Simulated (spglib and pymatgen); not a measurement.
Tm$_{2}$Ti$_{2}$O$_{7}$ in Fd-3m

Space group Fd-3m, origin choice 1 (No. 227); a = 10.085 Å, b = 10.085 Å, c = 10.085 Å, α = 90.00°, β = 90.00°, γ = 90.00°

| atom | site | symmetry | x | y | z |
|---|---|---|---|---|---|
| Tm | 16d | .-3m | 0.6250 | 0.6250 | 0.6250 |
| Ti | 16c | .-3m | 0.1250 | 0.1250 | 0.1250 |
| O | 48f | 2.mm | 0.0000 | 0.0000 | 0.2075 |
| O | 8b | -43m | 0.5000 | 0.5000 | 0.5000 |

Task: Decompose the zone-centre vibrations into irreducible representations and say which are IR or Raman active.

Result: Point group m-3m, 22 atoms in the primitive cell, 66 modes. Γ = A1g + Eg + 2T1g + 4T2g + 3A2u + 3Eu + 8T1u + 4T2u. Acoustic: T1u. IR active: 7T1u. Raman active: A1g + Eg + 4T2g. Silent: 2T1g + 3A2u + 3Eu + 4T2u. (Labels as in phonopy's character tables, standard setting.)

Task: State what symmetry allows for the dielectric, piezoelectric and elastic tensors.

Result: 
```
Quantity                                                                               Result
------------------------  -------------------------------------------------------------------
Point group                                                                              m-3m
Centre of inversion                                                                       yes
Chiral (Sohncke) group                                                                     no
Spontaneous polarisation                                                            forbidden
Dielectric tensor                                       1 independent; non-zero ε11, ε22, ε33
Piezoelectric tensor                                                                 all zero
Elastic tensor            3 independent; non-zero C11, C12, C13, C22, C23, C33, C44, C55, C66
```

(Cartesian frame: a along x, b in the xy plane; Voigt indices.)

Coordinates from mp-38418 of the Materials Project (computed, not measured). By spglib and pymatgen, symprec 0.01 Å.
